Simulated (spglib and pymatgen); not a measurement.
## Gd$_{2}$Ga$_{8}$Co in P4/mmm

Space group P4/mmm (No. 123); a = b = 4.219 Å, c = 11.084 Å, α = β = γ = 90.00°

```csv
atom,site,symmetry,x,y,z
Gd,2g,4mm,0.0000,0.0000,0.3051
Ga,4i,2mm.,0.0000,0.5000,0.1145
Ga,2e,mmm.,0.0000,0.5000,0.5000
Ga,2h,4mm,0.5000,0.5000,0.3044
Co,1a,4/mmm,0.0000,0.0000,0.0000
```

Question: Decompose the zone-centre vibrations into irreducible representations and say which are IR or Raman active.

Answer: Point group 4/mmm, 11 atoms in the primitive cell, 33 modes. Γ = 3A1g + B1g + 4Eg + 5A2u + 2B2u + 7Eu. Acoustic: A2u + Eu. IR active: 4A2u + 6Eu. Raman active: 3A1g + B1g + 4Eg. Silent: 2B2u. (Labels as in phonopy's character tables, standard setting.)…

The structure is the DFT-relaxed one (GGA, GGA+U or r2SCAN) of Materials Project entry mp-1102482. Worked out with spglib and pymatgen to 0.01 Å.
